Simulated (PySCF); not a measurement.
Gas-phase reaction: 2 GaNH2 + 2 H2 ⇌ Ga2H6 + N2H2

Computed with PySCF and rigid-rotor harmonic-oscillator thermochemistry at 1 bar. † marks an energy on the PBE0/def2-TZVP geometry and frequencies; other levels use their own. MP2 freezes the core. 6-31G* has spherical d functions here. All species are closed-shell singlets. B3LYP is the form with VWN-RPA correlation. Ga: all electrons, no relativistic terms. GaNH2, Ga2H6: computed as isolated molecules; such fragments, hydroxides, amides, oligomers or adducts are transient or little studied in the gas. MP2 isn't extrapolated to the basis-set limit.

MP2/def2-TZVPP† gives ΔH°(298 K) = 168 kJ.

What do LDA/def2-TZVP†, B3LYP/def2-TZVP†, B3LYP/6-31G* give?

LDA/def2-TZVP†: 115 kJ; B3LYP/def2-TZVP†: 210 kJ; B3LYP/6-31G*: 198 kJ. For scale, ΔH°(298 K) is 168 kJ at this level, 172 kJ at ωB97M-V/def2-TZVP†, and runs from 115 to 232 kJ over the 19 levels computed.
